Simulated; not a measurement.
# Does the electron-affinity rule predict the gap of a two-layer stack? 7 stacks

Anderson's rule lines up two layers by their vacuum levels, so the stack's gap would be the smaller ionisation energy less the larger affinity. How near is that to a calculation of the stack itself?

**Method.** Plane waves with PAW datasets (the program's set soft_2), PBE with a dispersion term. Cell and atoms of each layer and stack are relaxed; single points with 18 Å of vacuum and a dipole correction give bands and vacuum levels. For the rule, the free layers' edges are taken on the faces that meet. The two layers of a stack share one relaxed lattice constant. IE and EA are the depths of the valence and conduction edges under the vacuum level. Type I has both edges on one layer, type II on different layers, and type III an overlap.

Results:

```
lower layer                       upper layer  IE, EA lower (eV)  IE, EA upper (eV)  type by the rule  gap by the rule (eV)  gap of the stack (eV)  strain lower, upper (%)
   2H-MoSSe                          2H-HfCl2         6.00, 4.33         3.71, 2.75               III                  none                   none               +1.5, −1.6
   1T-PtSe2                          1T-SnSe2         5.65, 4.29         5.96, 5.19                II                  0.46                   0.30               +1.8, −1.4
   1T-SnSSe  alpha-Al2Se3 ferroelectric layer         6.32, 5.39         4.63, 3.00               III                  none                   none               −0.2, −0.1
   2H-MoTe2                           2H-WTe2         4.83, 3.64         4.64, 3.44                II                  1.00                   0.90                0.0, −0.2
   1T-PtSe2   alpha-Ga2S3 ferroelectric layer         5.65, 4.29         5.34, 3.57                II                  1.05                   1.38               −1.4, +1.3
    1T-NiS2                           2H-WSSe         5.73, 5.21         5.02, 3.23               III                  none                   0.09               −1.6, +1.4
   2H-MoSSe                           2H-MoS2         6.00, 4.33         5.92, 4.14                II                  1.59                   1.00               −1.1, +0.9
```

What this shows: For the 4 stacks with a gap both by the rule and in the calculation, it misses by 0.30 eV on average; the stack's gap is the smaller in 3 of them, and 2 lie within 0.2 eV. Among these the largest miss is 2H-MoSSe under 2H-MoS2, −0.59 eV (stack less rule), where the layers are strained by −1.1 and +0.9 %. Where the rule has the bands overlap (3 of 7), the calculation still finds a gap in 1, of up to 0.09 eV. Worked for the first row: the smaller ionisation energy, 3.71 eV, less the larger affinity, 4.33 eV, gives −0.62 eV, an overlap. The rule leaves out strain, the dipole that forms at the contact and the mixing of the layers' orbitals.

**Limits.** PBE gaps usually lie under quasiparticle gaps, and spin-orbit coupling and excitons are left out. The layers are built from prototypes, and no phonons were run to test their stability; OH-capped layers and open-shell layers run without spin are not listed. In the rows with elements from Sb on, spin-orbit coupling can change gaps by tenths of an eV. Janus layers lie with the first anion of their name on top; for α-M2X3 layers the polarisation points as built, and turning it over would change the edges. One stacking was run for each pair, and types within a tenth of an eV of a border are uncertain. The table is a selection: not every member that was run is listed.

Measured cost of this study's runs, whether or not they are used above (cutoff 420 eV), on shared hosts:

| run | level | formula | atoms | k-mesh | hardware | runs | wall time |
| --- | --- | --- | --- | --- | --- | --- | --- |
| cell relaxation | PBE-D3(BJ) | HfMoSeSCl2; SnSeS; Ga2S3 | 3 to 6 | 12×12×1 | 2 threads of Arm Neoverse V1 | 3 | 1.8 to 5.2 min each |
| SCF, bands and DOS | PBE-D3(BJ) | HfMoSeSCl2; SnSeS; Ga2S3 | 3 to 6 | 12×12×1 to 18×18×1 | 2 threads of Arm Neoverse V1 | 3 | 18 to 53 s each |
| SCF and bands | PBE-D3(BJ) | HfMoSeSCl2; SnSeS; Ga2S3 | 3 to 6 | 12×12×1 to 18×18×1 | 2 threads of Arm Neoverse V1 | 6 | 18 to 61 s each |
| cell relaxation | PBE-D3(BJ) | MoSeS; Al2Se3; Te2W | 3 to 5 | 12×12×1 | 2 threads of Intel Xeon 6975P-C (Granite Rapids) | 3 | 27 to 56 s each |
| SCF, bands and DOS | PBE-D3(BJ) | MoSeS; Al2Se3; Te2W | 3 to 5 | 12×12×1 to 18×18×1 | 2 threads of Intel Xeon 6975P-C (Granite Rapids) | 4 | 11 to 19 s each |
| SCF and bands | PBE-D3(BJ) | MoSeS; Al2Se3; Te2W | 3 to 5 | 12×12×1 to 18×18×1 | 2 threads of Intel Xeon 6975P-C (Granite Rapids) | 7 | 8.1 to 22 s each |
| SCF and bands | PBE, spin-orbit | MoSeS | 3 | 12×12×1 | 2 threads of Intel Xeon 6975P-C (Granite Rapids) | 2 | 27 s each |
| cell relaxation | PBE-D3(BJ) | HfCl2; PtSe2 | 3 | 12×12×1 | 2 threads of Arm Neoverse V2 | 2 | 36 to 59 s each |
| SCF, bands and DOS | PBE-D3(BJ) | HfCl2; PtSe2 | 3 | 12×12×1 to 18×18×1 | 2 threads of Arm Neoverse V2 | 3 | 13 to 24 s each |
| SCF and bands | PBE-D3(BJ) | HfCl2; PtSe2 | 3 | 12×12×1 to 18×18×1 | 2 threads of Arm Neoverse V2 | 5 | 13 to 19 s each |
| relaxation of atoms | PBE-D3(BJ) | HfCl2 | 3 | 12×12×1 | 2 threads of Arm Neoverse V2 | 2 | 13 s each |
| SCF and bands | PBE, spin-orbit | HfCl2 | 3 | 12×12×1 | 2 threads of Arm Neoverse V2 | 2 | 61 to 75 s each |
| cell relaxation | PBE-D3(BJ) | various | 6 to 8 | 12×12×1 | 4 threads of Intel Xeon at 2.50GHz (Skylake/Cascade Lake) | 4 | 4.9 to 8.7 min each |
| SCF, bands and DOS | PBE-D3(BJ) | various | 6 to 8 | 12×12×1 to 18×18×1 | 4 threads of Intel Xeon at 2.50GHz (Skylake/Cascade Lake) | 4 | 35 to 71 s each |
| SCF and bands | PBE-D3(BJ) | various | 6 to 8 | 12×12×1 to 18×18×1 | 4 threads of Intel Xeon at 2.50GHz (Skylake/Cascade Lake) | 8 | 39 to 84 s each |
| cell relaxation | PBE-D3(BJ) | SnSe2 | 3 | 12×12×1 | 2 threads of Intel Xeon Platinum 8488C (Sapphire Rapids) | 1 | 53 s |
| SCF, bands and DOS | PBE-D3(BJ) | SnSe2 | 3 | 12×12×1 | 2 threads of Intel Xeon Platinum 8488C (Sapphire Rapids) | 1 | 9.8 s |
| SCF and bands | PBE-D3(BJ) | SnSe2 | 3 | 12×12×1 | 2 threads of Intel Xeon Platinum 8488C (Sapphire Rapids) | 2 | 10 s each |
| cell relaxation | PBE-D4 | Te2Mo | 3 | 12×12×1 | 2 threads of Arm Neoverse N1 | 1 | 96 s |
| SCF, bands and DOS | PBE-D4 | Te2Mo | 3 | 18×18×1 | 2 threads of Arm Neoverse N1 | 2 | 50 to 56 s each |
| SCF and bands | PBE-D4 | Te2Mo | 3 | 18×18×1 | 2 threads of Arm Neoverse N1 | 4 | 38 to 41 s each |
| cell relaxation | PBE-D3(BJ) | NiWSeS3; Mo2SeS3 | 6 | 12×12×1 | 2 threads of Intel Xeon at 2.50GHz (Skylake/Cascade Lake) | 2 | 6.3 to 7 min each |
| SCF, bands and DOS | PBE-D3(BJ) | NiWSeS3; Mo2SeS3 | 6 | 18×18×1 | 2 threads of Intel Xeon at 2.50GHz (Skylake/Cascade Lake) | 2 | 66 to 77 s each |
| SCF and bands | PBE-D3(BJ) | NiWSeS3; Mo2SeS3 | 6 | 18×18×1 | 2 threads of Intel Xeon at 2.50GHz (Skylake/Cascade Lake) | 4 | 65 to 80 s each |
| cell relaxation | PBE-D3(BJ) | NiS2; MoS2 | 3 | 12×12×1 | 2 threads of Arm Neoverse N1 | 2 | 53 to 79 s each |
| SCF, bands and DOS | PBE-D3(BJ) | NiS2; MoS2 | 3 | 18×18×1 | 2 threads of Arm Neoverse N1 | 4 | 32 to 59 s each |
| SCF and bands | PBE-D3(BJ) | NiS2; MoS2 | 3 | 18×18×1 | 2 threads of Arm Neoverse N1 | 8 | 20 to 38 s each |
| relaxation of atoms | PBE-D3(BJ) | NiS2 | 3 | 12×12×1 | 2 threads of Arm Neoverse N1 | 2 | 22 to 25 s each |
| cell relaxation | PBE-D4 | WSeS | 3 | 12×12×1 | 2 threads of Intel Xeon 6975P-C (Granite Rapids) | 1 | 30 s |
| SCF, bands and DOS | PBE-D4 | WSeS | 3 | 18×18×1 | 2 threads of Intel Xeon 6975P-C (Granite Rapids) | 2 | 21 s each |
| SCF and bands | PBE-D4 | WSeS | 3 | 18×18×1 | 2 threads of Intel Xeon 6975P-C (Granite Rapids) | 4 | 11 to 12 s each |
| relaxation of atoms | PBE-D4 | WSeS | 3 | 12×12×1 | 2 threads of Intel Xeon 6975P-C (Granite Rapids) | 2 | 9.1 to 9.2 s each |
| SCF and bands | PBE, spin-orbit | MoS2 | 3 | 12×12×1 | 2 threads of Arm Neoverse N1 | 2 | 61 to 73 s each |

[Logs are printed without paths, hosts, clocks, repeated set-up lines and the standing remarks that a program may print on its own settings, such as how far it seeks lower states.]
